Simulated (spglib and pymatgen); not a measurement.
Space group P6₃/mmc (No. 194); a = b = 5.3008 Å, c = 17.6111 Å, α = β = 90.00°, γ = 120.00°

| atom | site | symmetry | x | y | z |
|---|---|---|---|---|---|
| Ce | 4f | 3m. | 0.6667 | 0.3333 | 0.0427 |
| Ce | 2d | -6m2 | 0.6667 | 0.3333 | 0.2500 |
| Ir | 12k | .m. | 0.1676 | 0.3353 | 0.1263 |
| Ir | 2c | -6m2 | 0.3333 | 0.6667 | 0.2500 |
| Ir | 2b | -6m2 | 0.0000 | 0.0000 | 0.2500 |
| Ir | 2a | -3m. | 0.0000 | 0.0000 | 0.0000 |

**Question.** List the spots of the zero-order Laue zone for the beam along [100].

**Answer.** one of each Friedel pair, out to 0.45 1/Å (kinematic intensities, thin crystal, no double diffraction; above 0.5 % of the strongest):

```json
[
 {"hkl": "010", "g (1/Å)": "0.218", "d (Å)": "4.591", "I (%)": "1.4"},
 {"hkl": "011", "g (1/Å)": "0.225", "d (Å)": "4.442", "I (%)": "0.9"},
 {"hkl": "0 1 -1", "g (1/Å)": "0.225", "d (Å)": "4.442", "I (%)": "0.9"},
 {"hkl": "004", "g (1/Å)": "0.227", "d (Å)": "4.403", "I (%)": "1.5"},
 {"hkl": "006", "g (1/Å)": "0.341", "d (Å)": "2.935", "I (%)": "6.2"},
 {"hkl": "015", "g (1/Å)": "0.358", "d (Å)": "2.794", "I (%)": "16"},
 {"hkl": "0 1 -5", "g (1/Å)": "0.358", "d (Å)": "2.794", "I (%)": "16"},
 {"hkl": "016", "g (1/Å)": "0.404", "d (Å)": "2.473", "I (%)": "1.7"},
 {"hkl": "0 1 -6", "g (1/Å)": "0.404", "d (Å)": "2.473", "I (%)": "1.7"},
 {"hkl": "020", "g (1/Å)": "0.436", "d (Å)": "2.295", "I (%)": "12"},
 {"hkl": "021", "g (1/Å)": "0.439", "d (Å)": "2.276", "I (%)": "23"},
 {"hkl": "0 2 -1", "g (1/Å)": "0.439", "d (Å)": "2.276", "I (%)": "23"},
 {"hkl": "017", "g (1/Å)": "0.453", "d (Å)": "2.206", "I (%)": "9.9"},
 {"hkl": "0 1 -7", "g (1/Å)": "0.453", "d (Å)": "2.206", "I (%)": "9.9"},
 {"hkl": "008", "g (1/Å)": "0.454", "d (Å)": "2.201", "I (%)": "100"}
]
```

Coordinates from mp-1191930 of the Materials Project (computed, not measured). Worked out with spglib and pymatgen to 0.01 Å.
